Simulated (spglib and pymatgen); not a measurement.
# Pr$_{2}$Ni$_{12}$P$_{5}$: one structure

Pr2Ni12P5: monoclinic, a = 10.8067 Å, b = 3.6581 Å, c = 13.0433 Å, α = 90.00°, β = 107.88°, γ = 90.00°.

Problem. Give the spacings of the planes (302) and (122) and the angle between them.

Solution. d(302) = 2.674 Å, d(122) = 1.705 Å, angle between normals 70.4°; both lie in the zone [-2 -2 3].

Problem. Compute d for (3 -1 -2) and (110) and their interplanar angle.

Solution. d(3 -1 -2) = 2.524 Å, d(110) = 3.447 Å, angle between normals 116.4°; both lie in the zone [1 -1 2].

Problem. Give the spacings of the planes (001) and (332) and the angle between them.

Solution. d(001) = 12.413 Å, d(332) = 1.109 Å, angle between normals 73.9°; both lie in the zone [-1 1 0].

The structure is the DFT-relaxed one (GGA, GGA+U or r2SCAN) of Materials Project entry mp-1209747. Analysis: spglib and pymatgen, 0.01 Å.
